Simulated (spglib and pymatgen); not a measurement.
The cell below is in an arbitrary setting: basis, origin, orientation and order of atoms are not standard.

```yaml
crystal:
  lattice:
    - [-9.05342, -10.00697, 10.78298]
    - [7.95612, 9.63179, 1.04373]
    - [-2.09701, 3.39701, -0.08680]
  atoms:
    - { symbol: Al, position: [0.49917, 0.10788, 0.24807] }
    - { symbol: Al, position: [0.75977, 0.85368, 0.76287] }
    - { symbol: Al, position: [0.24497, 0.85368, 0.24807] }
    - { symbol: Al, position: [0.24497, 0.07828, 0.02347] }
    - { symbol: Al, position: [0.98437, 0.33248, 0.50867] }
    - { symbol: Al, position: [0.20387, 0.25668, 0.80397] }
    - { symbol: Al, position: [0.20387, 0.59308, 0.46757] }
    - { symbol: Al, position: [0.98437, 0.07828, 0.76287] }
    - { symbol: Al, position: [0.54027, 0.59308, 0.80397] }
    - { symbol: Al, position: [0.49917, 0.33248, 0.02347] }
    - { symbol: Al, position: [0.75977, 0.10788, 0.50867] }
    - { symbol: Al, position: [0.54027, 0.92948, 0.46757] }
    - { symbol: Dy, position: [0.37207, 0.84148, 0.88737] }
    - { symbol: Dy, position: [0.12367, 0.34468, 0.13577] }
    - { symbol: Dy, position: [0.62047, 0.84148, 0.13577] }
    - { symbol: Dy, position: [0.37207, 0.34468, 0.38417] }
    - { symbol: Dy, position: [0.87207, 0.59308, 0.63577] }
    - { symbol: Fe, position: [0.87207, 0.28798, 0.94087] }
    - { symbol: Fe, position: [0.87207, 0.89818, 0.33067] }
    - { symbol: Fe, position: [0.56697, 0.28798, 0.63577] }
    - { symbol: Fe, position: [0.17717, 0.89818, 0.63577] }
    - { symbol: Mg, position: [0.37207, 0.59308, 0.63577] }
    - { symbol: Mg, position: [0.66987, 0.59308, 0.43357] }
    - { symbol: Mg, position: [0.07427, 0.59308, 0.83797] }
    - { symbol: Mg, position: [0.07427, 0.99748, 0.43357] }
    - { symbol: Mg, position: [0.66987, 0.18868, 0.83797] }
    - { symbol: Si, position: [0.87207, 0.40528, 0.32357] }
    - { symbol: Si, position: [0.05987, 0.78088, 0.13577] }
    - { symbol: Si, position: [0.68427, 0.40528, 0.13577] }
    - { symbol: Si, position: [0.87207, 0.09308, 0.13577] }
    - { symbol: Si, position: [0.87207, 0.78088, 0.94797] }
    - { symbol: Si, position: [0.37207, 0.09308, 0.63577] }
```

Determine the space group and list the independent atoms.

Tetragonal, point group 4/mmm, Pearson symbol tP32; the primitive cell holds 32 atoms. Sites, in one of the equivalent choices of origin:

Space group P4/mmm (No. 123); a = b = 11.883 Å, c = 3.993 Å, α = β = γ = 90.00°

```csv
atom,site,symmetry,x,y,z
Dy,4n,m2m.,0.2516,0.5000,0.0000
Dy,1a,4/mmm,0.0000,0.0000,0.0000
Mg,4j,m.2m,0.2022,0.2022,0.0000
Mg,1d,4/mmm,0.5000,0.5000,0.5000
Al,8q,m..,0.1123,0.3729,0.5000
Al,4k,m.2m,0.3318,0.3318,0.5000
Fe,4l,m2m.,0.0000,0.3051,0.0000
Si,4m,m2m.,0.0000,0.1878,0.5000
Si,2f,mmm.,0.0000,0.5000,0.0000
```

The structure is the DFT-relaxed one (GGA, GGA+U or r2SCAN) of Materials Project entry mp-1200833. By spglib and pymatgen, symprec 0.01 Å.
